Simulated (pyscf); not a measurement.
# Routes from HN=Ta(NH₂)(NH₂)–NH₂ + water (H₂O)

Candidate steps break at most two bonds and form at most two. Each was searched with GFN2-xTB (tblite) first. Structures and frequencies: ωB97X-D3(BJ)/def2-SVP in PySCF. Energies: ωB97M-D3(BJ)/def2-TZVP, kcal/mol, from the separated reactants, singlet surface; ΔG‡ with ideal gas, 1 atm, RRHO with modes under 100 cm⁻¹ raised to 100, one conformer, R ln 2 for chiral ones without a mode under 150 cm⁻¹.

```
products                                                              type   ΔE‡     ΔE  ΔG‡ 298 K  ΔG‡ 900 K  ν‡ (cm⁻¹)
------------------------  ------------------------------------------------  ----  -----  ---------  ---------  ---------
HN=Ta(NH₂)(NH₂)–OH + NH₃                              four-centre exchange  -4.6  -15.2        6.9       31.6       915i
H₂N–Ta(NH₂)(NH₂)(NH₂)–OH  addition across a multiple bond or ene-type step   3.0  -33.3       12.9       35.9      1430i
```

Row 1: On the reactant side the descent ends in an adduct with a O–Ta contact, 10.7 kcal/mol under the separated species and 4.4 kcal/mol under the saddle at ωB97X-D3(BJ)/def2-TZVP. On the product side the descent ends in an adduct with a N–Ta contact (not fully relaxed), 13.9 kcal/mol under the separated species and 22.1 kcal/mol under the saddle at ωB97X-D3(BJ)/def2-TZVP. Row 2: On the reactant side the descent ends in an adduct with a O–Ta contact, 10.7 kcal/mol under the separated species and 12.0 kcal/mol under the saddle at ωB97X-D3(BJ)/def2-TZVP. 

Plain bond fissions and candidates not yet searched are not listed, and one of them may be faster. Each barrier is that of the saddle found; lower ones may exist. Elements past Kr carry the def2 core potentials, without spin-orbit coupling.
